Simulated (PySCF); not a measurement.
Gas-phase reaction: 2 SnCl4 + 2 H = 2 SnHCl + 3 Cl2

Method: PySCF energies plus ideal-gas RRHO corrections (1 bar). † marks an energy on the PBE0/def2-TZVP geometry and frequencies; other levels use their own. MP2 and CCSD(T) freeze the core. Open shells (unrestricted): H (multiplicity 2); the rest are closed-shell singlets. Sn: scalar-relativistic def2 core potential, no spin-orbit coupling. SnHCl: computed as isolated molecules; such fragments, hydroxides, amides, oligomers or adducts are transient or little studied in the gas. MP2 isn't extrapolated to the basis-set limit; its ΔH°(298 K) is 770.8 kJ in def2-SVP and 682.6 kJ in def2-TZVPP. CCSD(T) isn't extrapolated to the basis-set limit; its ΔH°(298 K) is 660.7 kJ in def2-SVP and 605.2 kJ in def2-TZVPP. The harmonic model lacks anharmonicity and excited electronic states, which grow with temperature; levels with a mode under 35 cm⁻¹ are left out. Soft modes under 120 cm⁻¹ make the harmonic entropy rough for SnCl4.

```csv
level,"ΔE electronic, kJ","ΔH°(298 K), kJ","ΔS°(298 K), J/K","ΔG°(1800 K), kJ"
BLYP/def2-TZVP†,427,436,251,59
CCSD(T)/def2-SVP†,652,661,251,284
MP2/def2-SVP†,762,771,251,394
PBE/def2-SVP,570,577,249,202
PBE/def2-TZVP†,514,523,251,146
PBE0/def2-TZVP,577,586,251,209
r2SCAN/def2-TZVP†,613,622,251,245
LDA/def2-TZVP†,538,547,251,170
ωB97M-V/def2-TZVP†,584,593,251,216
```
ΔH° is lowest at BLYP/def2-TZVP† and highest at MP2/def2-SVP†. No reference value is set beside these.
